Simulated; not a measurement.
DFT, PBE, plane waves, the program's default PAW files: unreconstructed Si(100) slab of 4 layers, 1x1, atoms displaced, unrelaxed, 4 atoms. Basis and mesh were picked for this test and aren't claimed converged.

| Item | Value |
|---|---|
| cell | 3.84, 3.84, 24.07 Å; 90, 90, 90° |
| distance to the nearest atom | 2.27 to 2.33 Å |
| task | single point |
| k mesh | 6×6×1 |
| hamiltonian.xc | pbe |
| kind of files | paw |
| scf.occupations.method | fermi_dirac |
| scf.occupations.width | 0.05 eV |
| scf.initial_density.chi_scale | 0.1 |
| output.forces | true |
| binding of workers (--pin) | off |
| k-point pools (--kpoint-pools) | 1 |
| memory maximum (--max-ram) | 8GiB |
| accuracy | medium (default) |
| basis.precision | auto (default) |
| basis.xc_grid | 2 (default) |
| scf.eigensolver.kind | auto (default) |
| scf.convergence.dr2_threshold | 1e-07 (default) |
| scf.lower_state_search | light (default) |
| k-points after symmetry | 20 |
| bands at the start | 12 |
| electrons | 16 |
| plane waves at Γ | 6961 |
| cutoff (eV) | 420 |
| FFT grid | 27×27×162 |
| symmetry operations | 1 |

Settings of this run: scf.mixing.algorithm = anderson, scf.mixing.preconditioner = auto, scf.mixing.ndim = 1, scf.algorithm = auto; 4 threads.

```tsv
iteration	dr2 (eV)	Hψ
1	2.27e0	2267
2	2.00e-1	715
3	2.04e-2	504
4	1.04e-2	597
5	4.25e-3	494
6	2.06e-3	467
7	9.95e-4	395
8	4.94e-4	399
9	2.48e-4	429
10	1.27e-4	398
11	6.57e-5	406
12	3.48e-5	397
13	1.85e-5	401
14	1.00e-5	397
15	5.51e-6	400
16	3.08e-6	398
17	1.74e-6	399
18	1.00e-6	399
19	5.88e-7	400
20	3.49e-7	398
21	2.10e-7	400
22	1.28e-7	398
23	8.00e-8	964
```

It converged after 23 SCF iterations (all cycles of the run, searches included).

The cycle is slow. Which setting should be changed?

Several could match; the one computed here: scf.mixing.ndim = not set (7 SCF iterations (all cycles of the run, searches included)) or scf.mixing.ndim = 16 (7 SCF iterations (all cycles of the run, searches included)) or scf.mixing.ndim = 4 (8 SCF iterations (all cycles of the run, searches included)), all else kept. The first change moves the result by: energy under 0.001 meV/atom, forces (largest component) 0.21 meV/Å. Counts are of single runs.

Keys are those of the program.
